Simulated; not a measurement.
# Sr2TeSe: complex band structure

A new crystal, Sr2TeSe: structure, gap and complex bands. It is built by putting Te for S in the Sr2SeS structure of space group R-3m, with the volume rescaled by atomic radii. The parent structure comes from the Materials Project.

Method: PBEsol DFT, plane waves, PAW files, in the first sound run; inputs show where later runs differ.

This is a report of a sequence of runs, with most program output left out.

The structure was built from a prototype and need not be the compound's stable phase.

### Step 1. The structure

It takes space group R-3m (No. 166, trigonal). The conventional cell has a = 4.475 Å, b = 4.475 Å, c = 21.949 Å, α = 90.00°, β = 90.00°, γ = 120.00°. Sr has 3 Te at 3.13 Å and 3 Se at 3.20 Å nearest. Nearest to Se lie 6 Sr at 3.20 Å. Nearest to Te lie 6 Sr at 3.13 Å. It derives from Sr2SeS. Te for S in the Sr2SeS structure of space group R-3m. Farther neighbours and most contacts between anions are not listed.

### Step 2. Cell and atoms at rest

The substituted atoms don't fit the parent's cell, so cell and atoms relax together. A small smearing keeps the run stable in case the gap closes on the way.

Input file input.yaml:

```yaml
crystal:
  lattice:
    - [2.2375481276, 1.2918490138, 7.3163844075]
    - [-2.2375481276, 1.2918490138, 7.3163844075]
    - [0.0, -2.5836980275, 7.3163844075]
  atoms:
    - { symbol: Sr, position: [0.24718407, 0.24718407, 0.24718407] }
    - { symbol: Sr, position: [0.75281593, 0.75281593, 0.75281593] }
    - { symbol: Se, position: [0.0, 0.0, 0.0] }
    - { symbol: Te, position: [0.5, 0.5, 0.5] }
kpoints:
  mp_grid: { grid: [6, 6, 6] }
scf:
  occupations: { method: gaussian, width: 0.03 }
hamiltonian:
  xc: pbesol
output:
  forces: true
  stress: true
relax:
  f_tol: 0.02
  max_steps: 60
  cell: {}
```

Launch:

```sh
$ dft run input.yaml --threads 2 --pin off --max-ram 4096MiB --backend cpu --events-out ev --progress --plain --runs-dir out
```

It took 13 s on 2 threads of Intel Xeon Platinum 8488C (Sapphire Rapids), shared host; peak memory 0.54 GiB; 23 s of CPU time.

Relaxation path:

```csv
step,energy less that of the first step (eV),largest force component (eV/Å),pressure (GPa),volume (Å³)
1,0.0000,1.5155,2.17,126.89
2,-0.2812,0.1604,0.23,130.32
3,-0.2851,0.0132,0.12,130.73
4,-0.2853,0.0028,0.04,131.01
5*,-0.2855,0.0028,0.04,131.01
```

Relaxation steps marked * repeat the geometry before them on a plane-wave basis chosen anew for their cell, so energy and pressure can jump there.

Forces are held to the 12 operations that the run works with; a distortion that breaks them can't arise in this run.

```csv
"conventional cell, symmetrised",before,after,change
a (Å),4.475,4.519,+1.0 %
b (Å),4.475,4.519,+1.0 %
c (Å),21.949,22.227,+1.3 %
volume (Å³/atom),31.72,32.75,+3.2 %
```

The atoms that moved most (Å, as changes of fractional coordinates times the final cell):

```csv
atom,dx,dy,dz,length
Sr2,0.000,0.000,-0.176,0.176
Sr1,0.000,0.000,0.176,0.176
```

This step gave:

| Item | Value |
| --- | --- |
| free energy | -19317.7302 eV |
| Fermi energy | 7.848 eV |
| pressure | 0.03561 GPa |

The largest force component on a free atom ends at 0.0028 eV/Å.

### Step 3. Band edges

The energy window and the wavevectors of the next steps follow from the band edges, so these are searched first, off the mesh as well.

Input file input.yaml:

```yaml
crystal:
  lattice:
    - [2.2592718957, 1.3043912372, 7.4090215538]
    - [-2.2592718957, 1.3043912372, 7.4090215538]
    - [0.0, -2.6087824743, 7.4090215538]
  atoms:
    - { symbol: Sr, position: [0.2551204348, 0.2551204348, 0.2551204348] }
    - { symbol: Sr, position: [0.7448795652, 0.7448795652, 0.7448795652] }
    - { symbol: Se, position: [0.0, 0.0, 0.0] }
    - { symbol: Te, position: [0.5, 0.5, 0.5] }
kpoints:
  mp_grid: { grid: [6, 6, 6] }
  band_path: { path: [VBM, CBM], npoints: 30 }
scf:
  occupations: { method: fixed }
hamiltonian:
  xc: pbesol
output:
  eigenvalues: true
  write_potential: true
  write_density: true
  volumetric_format: npy
  elf: true
```

Elapsed: 10 s, on 2 threads; peak memory 0.48 GiB; 18 s of CPU time.

Numbers from this step:

- Fermi energy: 7.046 eV
- gap on the k-mesh: 1.604 eV
- gap on path: 1.604 eV, by band count; negative where bands overlap
- direct gap on path: 2.273 eV
- edge places on path: 0, 0.8511 1/A along the path

The electronic bands at the labelled points (eV, zero at the Fermi level (highest filled level under fixed occupations); v1 is the highest filled band, c1 the lowest empty one):

```csv
point,v4,v3,v2,v1,c1,c2,c3,c4
VBM,-1.48,-0.21,0.00,0.00,2.54,3.37,3.37,3.38
halfway,-1.42,-1.39,-0.87,-0.56,2.85,3.34,4.19,4.20
CBM,-1.51,-1.37,-0.86,-0.67,1.60,3.92,4.44,5.17
```

ELF in the ac plane of the conventional cell at fractional y = 0.000, with atoms of Sr and Se and Te within 0.2 Å of it. It is the smooth field of the valence electrons, not physical close to the nuclei.

Values, 24 rows by 14 columns, each cell a mean:
```
0.57 0.69 0.78 0.74 0.55 0.26 0.08 0.05 0.14 0.40 0.67 0.78 0.75 0.62
0.60 0.55 0.43 0.25 0.10 0.07 0.10 0.11 0.07 0.06 0.15 0.34 0.50 0.58
0.07 0.07 0.07 0.11 0.15 0.18 0.20 0.21 0.19 0.17 0.13 0.09 0.07 0.07
0.04 0.07 0.19 0.41 0.59 0.66 0.68 0.68 0.67 0.63 0.51 0.30 0.12 0.05
0.21 0.16 0.13 0.25 0.48 0.65 0.70 0.71 0.68 0.58 0.36 0.18 0.15 0.19
0.58 0.73 0.70 0.36 0.11 0.17 0.29 0.31 0.24 0.13 0.20 0.55 0.75 0.65
0.55 0.73 0.73 0.39 0.11 0.16 0.26 0.29 0.21 0.10 0.19 0.60 0.78 0.64
0.26 0.21 0.14 0.20 0.41 0.61 0.70 0.71 0.67 0.53 0.28 0.13 0.16 0.24
0.03 0.05 0.12 0.25 0.39 0.47 0.50 0.50 0.48 0.43 0.32 0.17 0.07 0.04
0.22 0.18 0.11 0.06 0.06 0.08 0.11 0.13 0.10 0.07 0.06 0.08 0.15 0.20
0.63 0.64 0.61 0.47 0.25 0.10 0.06 0.06 0.08 0.16 0.36 0.55 0.63 0.64
0.17 0.25 0.47 0.64 0.68 0.45 0.16 0.10 0.28 0.60 0.68 0.56 0.35 0.18
0.24 0.33 0.52 0.65 0.64 0.39 0.13 0.08 0.23 0.54 0.68 0.60 0.43 0.27
0.63 0.61 0.53 0.36 0.17 0.08 0.08 0.08 0.07 0.10 0.26 0.46 0.59 0.63
0.13 0.11 0.08 0.07 0.08 0.11 0.14 0.14 0.12 0.09 0.07 0.07 0.09 0.12
0.03 0.05 0.12 0.28 0.46 0.56 0.59 0.60 0.58 0.52 0.38 0.20 0.08 0.03
0.40 0.34 0.20 0.15 0.33 0.55 0.66 0.67 0.62 0.45 0.23 0.16 0.28 0.38
0.43 0.71 0.80 0.47 0.10 0.10 0.18 0.21 0.15 0.08 0.24 0.68 0.80 0.55
0.66 0.70 0.58 0.28 0.14 0.27 0.39 0.41 0.34 0.18 0.16 0.44 0.67 0.69
0.11 0.10 0.14 0.32 0.55 0.68 0.71 0.72 0.71 0.64 0.44 0.20 0.10 0.10
0.04 0.07 0.18 0.37 0.53 0.60 0.62 0.62 0.62 0.58 0.46 0.26 0.11 0.05
0.12 0.10 0.08 0.08 0.10 0.12 0.15 0.16 0.14 0.11 0.09 0.07 0.08 0.11
0.69 0.66 0.55 0.35 0.14 0.06 0.08 0.09 0.07 0.09 0.24 0.46 0.61 0.68
0.45 0.63 0.78 0.77 0.62 0.31 0.09 0.06 0.18 0.48 0.71 0.79 0.72 0.51
```
Columns run along a (4.5 Å), rows up along c (22.2 Å), edges of the conventional cell, whose origin can differ from the input's. Atoms in or near the plane, at fractional coordinates: Sr at (0.00, 0.26), Sr at (0.00, 0.74), Se at (0.00, 0.00), Te at (0.00, 0.50).

Electrostatic potential energy in the ac plane of the conventional cell at fractional y = 0.000, with atoms of Sr and Se and Te within 0.2 Å of it. With pseudopotentials it is smooth inside the atoms' cores, unlike the true potential.

Ten even steps from '0' (-45 eV) to '9' (11 eV), each cell a mean:
```
76799999999867
99999988999999
99999999999999
99999999999999
88999999999998
11589999998731
01489999998620
88999999999988
99999999999999
99999988999999
88999999999998
98679999998679
88689999999778
99999999999999
99999999999999
99999999999999
78899999999987
00379999998610
23689999998742
99999999999999
99999999999999
99999999999999
99999998999999
76689999999767
```
Columns run along a (4.5 Å; values clipped at the 3rd and 97th percentile), rows up along c (22.2 Å), edges of the conventional cell, whose origin can differ from the input's. Atoms in or near the plane, at fractional coordinates: Sr at (0.00, 0.26), Sr at (0.00, 0.74), Se at (0.00, 0.00), Te at (0.00, 0.50).

Valence density in the ac plane of the conventional cell at fractional y = 0.000, with atoms of Sr and Se and Te within 0.2 Å of it. It is the smooth field of the valence electrons, not physical close to the nuclei.

Values in e/Å³, 24 rows by 14 columns, each cell a mean:
```
10  4  1  0  0  0  0  0  0  0  0  1  2  7
 0  0  0  0  0  0  0  0  0  0  0  0  0  0
 0  0  0  0  0  0  0  0  0  0  0  0  0  0
 0  0  0  0  0  0  0  0  0  0  0  0  0  0
 0  0  0  0  0  0  0  0  0  0  0  0  0  0
 2  2  1  0  0  0  0  0  0  0  0  1  2  2
 2  2  1  0  0  0  0  0  0  0  0  1  2  2
 0  0  0  0  0  0  0  0  0  0  0  0  0  0
 0  0  0  0  0  0  0  0  0  0  0  0  0  0
 0  0  0  0  0  0  0  0  0  0  0  0  0  0
 0  0  0  0  0  0  0  0  0  0  0  0  0  0
 9  5  1  0  0  0  0  0  0  0  0  1  3  8
 6  4  1  0  0  0  0  0  0  0  0  1  2  5
 0  0  0  0  0  0  0  0  0  0  0  0  0  0
 0  0  0  0  0  0  0  0  0  0  0  0  0  0
 0  0  0  0  0  0  0  0  0  0  0  0  0  0
 0  0  0  0  0  0  0  0  0  0  0  0  0  0
 2  2  1  0  0  0  0  0  0  0  0  1  2  2
 2  1  1  0  0  0  0  0  0  0  0  0  1  2
 0  0  0  0  0  0  0  0  0  0  0  0  0  0
 0  0  0  0  0  0  0  0  0  0  0  0  0  0
 0  0  0  0  0  0  0  0  0  0  0  0  0  0
 0  0  0  0  0  0  0  0  0  0  0  0  0  0
17  6  1  0  0  0  0  0  0  0  0  1  2 12
```
Columns run along a (4.5 Å), rows up along c (22.2 Å), edges of the conventional cell, whose origin can differ from the input's. Atoms in or near the plane, at fractional coordinates: Sr at (0.00, 0.26), Sr at (0.00, 0.74), Se at (0.00, 0.00), Te at (0.00, 0.50).

The searched edges give 1.60 eV, as on the mesh.

### Step 4. Decaying states in the gap, plane (001)

This step: PBEsol DFT, plane waves, PAW files; complex bands by layer matching along the plane's normal.

The same crystal is laid in a cell whose first two vectors span the (001) plane (indices of the standard conventional cell, whose axes can be ordered otherwise than in the bulk input). At fixed energy and wavevector in the plane the solver finds all kz, real and complex. A few wavevectors are listed, (0, 0), (-0.5, -0.5) and (0.5, 0) in units of the plane's reciprocal vectors; the slowest state needn't be among them.

Input file input.yaml:

```yaml
crystal:
  lattice:
    - [4.518543791, 0.0, 0.0]
    - [2.259271896, 3.913173711, 0.0]
    - [2.259271896, 1.304391237, 7.409021554]
  atoms:
    - { symbol: Sr, position: [0.7448795652, 0.7448795652, 0.7653613044] }
    - { symbol: Sr, position: [0.2551204348, 0.2551204348, 0.2346386956] }
    - { symbol: Se, position: [0.0, 0.0, 0.0] }
    - { symbol: Te, position: [0.5, 0.5, 0.5] }
kpoints:
  mp_grid: { grid: [6, 6, 6] }
scf:
  occupations: { method: fixed }
hamiltonian:
  xc: pbesol
output:
  eigenvalues: true
  transmission:
    leads: [[0, 0]]
    kpoints: [[0.0, 0.0], [-0.5, -0.5], [0.5, 0.0]]
    e_range: [-1.0, 2.6]
    de: 0.09
```

It took 21 s on 2 threads; peak memory 0.56 GiB.

This step gave:

```
level to which the leads are filled                       : 0.8022 eV from the Fermi level
decay constant at the filling level, zone centre          : 0.1715 Å⁻¹
decay constant at the filling level, slowest listed point : 0.1715 Å⁻¹
```

K parallel (0, 0); values up to 1.5 1/Å, a degenerate pair printed once or twice; energies at which all values exceed this have no row. Im kz of the slowest decaying states against energy, zero at the highest filled level on the SCF mesh:

```csv
energy (eV),decay 1 (Å⁻¹),decay 2 (Å⁻¹),decay 3 (Å⁻¹),decay 4 (Å⁻¹)
-1.00,0.200,0.869,0.977,-
-0.82,0.202,0.853,0.959,-
-0.64,0.175,0.837,0.940,-
-0.46,0.104,0.821,0.921,-
-0.28,0.804,0.901,-,-
-0.10,0.0716,0.787,0.881,-
-0.01,0.0945,0.778,0.871,-
0.08,0.111,0.121,0.769,0.860
0.26,0.136,0.204,0.751,0.839
0.44,0.152,0.249,0.732,0.816
0.62,0.164,0.280,0.712,0.794
0.80,0.171,0.301,0.692,0.770
0.98,0.176,0.316,0.671,0.745
1.16,0.177,0.326,0.649,0.720
1.34,0.175,0.333,0.626,0.693
1.52,0.171,0.336,0.602,0.665
1.70,0.163,0.336,0.576,0.636
1.88,0.152,0.333,0.549,0.605
2.06,0.135,0.328,0.520,0.572
2.24,0.112,0.320,0.488,0.538
2.42,0.0743,0.309,0.452,0.501
2.60,0.293,0.412,0.462,-
```

K parallel (-0.5, -0.5); values up to 1.5 1/Å, a degenerate pair printed once or twice; energies at which all values exceed this have no row. Table of Im kz of the slowest decaying states by energy, zero at the highest filled level on the SCF mesh:

```csv
energy (eV),decay 1 (Å⁻¹),decay 2 (Å⁻¹),decay 3 (Å⁻¹),decay 4 (Å⁻¹)
-1.00,0.300,0.328,0.633,1.24
-0.82,0.0623,0.194,0.375,0.626
-0.64,0.141,0.151,0.407,0.617
-0.46,0.180,0.347,0.430,0.607
-0.28,0.205,0.430,0.446,0.596
-0.10,0.222,0.458,0.482,0.584
-0.01,0.228,0.462,0.502,0.578
0.08,0.233,0.466,0.519,0.571
0.26,0.238,0.470,0.547,0.558
0.44,0.239,0.472,0.546,0.568
0.62,0.234,0.471,0.534,0.583
0.80,0.225,0.467,0.522,0.595
0.98,0.209,0.461,0.512,0.604
1.16,0.185,0.452,0.503,0.609
1.34,0.149,0.442,0.495,0.612
1.52,0.0875,0.430,0.487,0.613
1.70,0.418,0.478,0.612,0.970
1.88,0.405,0.469,0.609,0.949
2.06,0.392,0.459,0.604,0.926
2.24,0.378,0.448,0.597,0.903
2.42,0.363,0.436,0.589,0.879
2.60,0.347,0.423,0.579,0.854
```

K parallel (0.5, 0); values up to 1.5 1/Å, a degenerate pair printed once or twice; energies at which all values exceed this have no row. Im kz of the slowest decaying states against energy, zero at the highest filled level on the SCF mesh:

```csv
energy (eV),decay 1 (Å⁻¹),decay 2 (Å⁻¹),decay 3 (Å⁻¹),decay 4 (Å⁻¹)
-1.00,0.300,0.328,0.633,1.24
-0.73,0.112,0.392,0.622,1.21
-0.46,0.180,0.347,0.430,0.607
-0.19,0.215,0.452,0.458,0.590
-0.01,0.228,0.462,0.502,0.578
0.26,0.238,0.470,0.547,0.558
0.53,0.237,0.472,0.540,0.576
0.80,0.225,0.467,0.522,0.595
1.07,0.198,0.457,0.508,0.607
1.34,0.149,0.442,0.495,0.612
1.61,0.424,0.482,0.613,0.981
1.79,0.411,0.474,0.610,0.959
2.06,0.392,0.459,0.604,0.926
2.33,0.371,0.442,0.593,0.891
2.60,0.347,0.423,0.579,0.854
```

At the listed wavevectors the last open channel is at -0.01 eV and the next at +1.61 eV on the grid. At +0.80 eV, the grid energy nearest the filling level (the middle of the gap on the SCF mesh), the slowest state at the listed wavevectors decays with κ = 0.172 Å⁻¹, its amplitude falling by e over 5.8 Å. Through 1 nm of this crystal that state's transmission falls by exp(−2 × 0.172 Å⁻¹ × 10 Å) = 0.032.

### Step 5. Complex bands, plane (101)

The same for the (101) plane, at (0, 0) and (0, -0.5), to see how the decay depends on direction.

Input file input.yaml:

```yaml
crystal:
  lattice:
    - [4.518543791, 0.0, 0.0]
    - [2.259271896, 7.522967293, 0.0]
    - [2.259271896, -0.678496835, 3.853903286]
  atoms:
    - { symbol: Sr, position: [0.4897591304, 0.7653613044, 0.2551204348] }
    - { symbol: Sr, position: [0.5102408696, 0.2346386956, 0.7448795652] }
    - { symbol: Se, position: [0.0, 0.0, 0.0] }
    - { symbol: Te, position: [0.0, 0.5, 0.5] }
kpoints:
  mp_grid: { grid: [6, 6, 6] }
scf:
  occupations: { method: fixed }
hamiltonian:
  xc: pbesol
output:
  eigenvalues: true
  transmission:
    leads: [[0, 0]]
    kpoints: [[0.0, 0.0], [0.0, -0.5]]
    e_range: [-1.0, 2.6]
    de: 0.07
```

Wall time 56 s (2 threads); peak memory 1 GiB.

This step gave:

| Item | Value |
| --- | --- |
| decay constant at the filling level, zone centre | 0.1536 Å⁻¹ |
| decay constant at the filling level, slowest listed point | 0.1536 Å⁻¹ |

K parallel (0, 0); values up to 1.5 1/Å, a degenerate pair printed once or twice; energies at which all values exceed this have no row. Table of Im kz of the slowest decaying states by energy, zero at the highest filled level on the SCF mesh:

```csv
energy (eV),decay 1 (Å⁻¹),decay 2 (Å⁻¹),decay 3 (Å⁻¹),decay 4 (Å⁻¹)
-1.000,0.354,0.525,0.529,0.632
-0.790,0.129,0.522,0.553,0.673
-0.580,0.517,0.572,0.698,0.887
-0.370,0.513,0.585,0.713,0.863
-0.230,0.510,0.591,0.720,0.846
-0.020,0.179,0.506,0.596,0.727
0.190,0.0888,0.194,0.248,0.503
0.400,0.121,0.261,0.291,0.498
0.610,0.141,0.298,0.319,0.493
0.820,0.154,0.322,0.338,0.488
1.030,0.161,0.335,0.349,0.482
1.170,0.164,0.340,0.354,0.477
1.380,0.164,0.343,0.357,0.469
1.590,0.161,0.340,0.355,0.461
1.800,0.154,0.333,0.349,0.452
2.010,0.140,0.321,0.339,0.441
2.220,0.118,0.305,0.323,0.398
2.430,0.0756,0.284,0.301,0.319
```

K parallel (0, -0.5); values up to 1.5 1/Å, a degenerate pair printed once or twice; energies at which all values exceed this have no row. Table of Im kz of the slowest decaying states by energy, zero at the highest filled level on the SCF mesh:

```csv
energy (eV),decay 1 (Å⁻¹),decay 2 (Å⁻¹),decay 3 (Å⁻¹),decay 4 (Å⁻¹)
-1.000,0.268,0.511,0.575,0.609
-0.790,0.162,0.330,0.535,0.560
-0.580,0.271,0.381,0.529,0.544
-0.370,0.0607,0.118,0.314,0.420
-0.230,0.172,0.315,0.331,0.421
-0.020,0.275,0.348,0.352,0.456
0.190,0.323,0.358,0.464,0.504
0.400,0.328,0.361,0.466,0.481
0.610,0.330,0.357,0.456,0.464
0.820,0.330,0.342,0.433,0.459
1.030,0.309,0.328,0.417,0.450
1.170,0.276,0.325,0.409,0.444
1.380,0.205,0.319,0.401,0.432
1.590,0.0530,0.311,0.393,0.418
1.800,0.300,0.386,0.402,0.482
2.010,0.287,0.378,0.384,0.465
2.220,0.270,0.364,0.368,0.446
2.430,0.250,0.340,0.358,0.424
```

At the listed wavevectors the last open channel is at -0.02 eV and the next at +1.66 eV on the grid. At +0.82 eV, the grid energy nearest the filling level (the middle of the gap on the SCF mesh), the slowest state at the listed wavevectors decays with κ = 0.154 Å⁻¹, its amplitude falling by e over 6.5 Å; the first such run, plane (001), gave 0.172 Å⁻¹.

### Step 6. A check of the settings: output.transmission.temperature = 400.0

This step: PBEsol DFT, plane waves, PAW files; complex bands by layer matching along the plane's normal; changed: output.transmission.temperature = 400.0.

This run repeats an earlier one, its twin (the complex run, plane (001)), with one setting changed (output.transmission.temperature; files written aside). It is meant to test how the leads' temperature enters. Where the input is shown as a difference, that is against the step before, not the twin.

Input file input.yaml:

```yaml
crystal:
  lattice:
    - [4.518543791, 0.0, 0.0]
    - [2.259271896, 3.913173711, 0.0]
    - [2.259271896, 1.304391237, 7.409021554]
  atoms:
    - { symbol: Sr, position: [0.7448795652, 0.7448795652, 0.7653613044] }
    - { symbol: Sr, position: [0.2551204348, 0.2551204348, 0.2346386956] }
    - { symbol: Se, position: [0.0, 0.0, 0.0] }
    - { symbol: Te, position: [0.5, 0.5, 0.5] }
kpoints:
  mp_grid: { grid: [6, 6, 6] }
scf:
  occupations: { method: fixed }
hamiltonian:
  xc: pbesol
output:
  eigenvalues: true
  transmission:
    leads: [[0, 0]]
    kpoints: [[0.0, 0.0], [-0.5, -0.5], [0.5, 0.0]]
    e_range: [-1.0, 2.6]
    de: 0.09
    temperature: 400.0
```

Elapsed: 21 s, on 2 threads; peak memory 0.59 GiB; 30 s of CPU time.

This step gave:

- decay constant at the filling level, zone centre: 0.1715 Å⁻¹
- decay constant at the filling level, slowest listed point: 0.1715 Å⁻¹

K parallel (0, 0); values up to 1.5 1/Å, a degenerate pair printed once or twice; energies at which all values exceed this have no row. Table of Im kz of the slowest decaying states by energy, zero at the highest filled level on the SCF mesh:

(Unchanged from step 4.)

K parallel (-0.5, -0.5); values up to 1.5 1/Å, a degenerate pair printed once or twice; energies at which all values exceed this have no row. Table of Im kz of the slowest decaying states by energy, zero at the highest filled level on the SCF mesh:

```csv
energy (eV),decay 1 (Å⁻¹),decay 2 (Å⁻¹),decay 3 (Å⁻¹),decay 4 (Å⁻¹)
-1.00,0.300,0.328,0.633,1.24
-0.82,0.0623,0.194,0.375,0.626
-0.73,0.112,0.392,0.622,1.21
-0.55,0.163,0.280,0.419,0.612
-0.46,0.180,0.347,0.430,0.607
-0.28,0.205,0.430,0.446,0.596
-0.10,0.222,0.458,0.482,0.584
-0.01,0.228,0.462,0.502,0.578
0.17,0.236,0.468,0.534,0.565
0.26,0.238,0.470,0.547,0.558
0.44,0.239,0.472,0.546,0.568
0.62,0.234,0.471,0.534,0.583
0.71,0.230,0.470,0.528,0.590
0.89,0.218,0.464,0.517,0.600
0.98,0.209,0.461,0.512,0.604
1.16,0.185,0.452,0.503,0.609
1.34,0.149,0.442,0.495,0.612
1.43,0.123,0.436,0.491,0.613
1.61,0.424,0.482,0.613,0.981
1.70,0.418,0.478,0.612,0.970
1.88,0.405,0.469,0.609,0.949
2.06,0.392,0.459,0.604,0.926
2.15,0.385,0.454,0.600,0.915
2.33,0.371,0.442,0.593,0.891
2.42,0.363,0.436,0.589,0.879
2.60,0.347,0.423,0.579,0.854
```

[end of part 1 of 2]

[Logs are printed without paths, hosts, clocks, repeated set-up lines and the standing remarks that a program may print on its own settings, such as how far it seeks lower states.]

[Hosts, paths, dates, database ids (printed as entryN), source tags and the programs' standing remarks are cut or masked in the printed files.]

[New means built here by substitution; the compound itself may be known and measured.]
